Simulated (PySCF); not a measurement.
Gas-phase reaction: 4 C₂F₅ → 3 C₂F₄ + 2 CF₄

Energies from PySCF, thermal terms from the rigid-rotor harmonic-oscillator model, ideal gas at 1 bar. † marks an energy on the PBE0/def2-TZVP geometry and frequencies; other levels use their own. 6-31G* has spherical d functions here. Open shells (unrestricted): C₂F₅ (multiplicity 2); the rest are closed-shell singlets. B3LYP is the form with VWN-RPA correlation. C₂F₅: computed as isolated molecules; such fragments, hydroxides, amides, oligomers or adducts are transient or little studied in the gas.

```tsv
level	ΔH°(298 K), kJ
B3LYP/6-31G*	-260
HF/def2-TZVP†	-80
PBE/def2-SVP	-285
PBE/def2-TZVP†	?
ωB97X-V/def2-TZVP†	?
```

Task: Complete the blanks.

Result: 
- PBE/def2-TZVP†, ΔH°(298 K), kJ: -290
- ωB97X-V/def2-TZVP†, ΔH°(298 K), kJ: -249
